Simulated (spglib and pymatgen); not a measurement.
```cif
data_Au2Ge2Tb2
_chemical_formula_sum 'Tb2 Ge2 Au2'
_space_group_name_H-M_alt 'P63mc'
_space_group_IT_number 186
_space_group_name_Hall 'P 6c -2c'
_cell_length_a 4.42618
_cell_length_b 4.42618
_cell_length_c 7.40908
_cell_angle_alpha 90.000
_cell_angle_beta 90.000
_cell_angle_gamma 120.000
loop_
_atom_site_label
_atom_site_type_symbol
_atom_site_symmetry_multiplicity
_atom_site_Wyckoff_symbol
_atom_site_fract_x
_atom_site_fract_y
_atom_site_fract_z
_atom_site_occupancy
Tb1 Tb 2 a 0.00000 0.00000 0.24924 1
Ge1 Ge 2 b 0.33333 0.66667 0.45750 1
Au1 Au 2 b 0.33333 0.66667 0.03327 1
```

### Question
Do the factor-group analysis of the Γ-point phonons.

### Answer
Point group 6mm, 6 atoms in the primitive cell, 18 modes. Γ = 3A1 + 3B1 + 3E1 + 3E2. Acoustic: A1 + E1. IR active: 2A1 + 2E1. Raman active: 2A1 + 2E1 + 3E2. Silent: 3B1. (Labels as in phonopy's character tables, standard setting.)

The structure is the DFT-relaxed one (GGA, GGA+U or r2SCAN) of Materials Project entry mp-1019278. By spglib and pymatgen, symprec 0.01 Å.
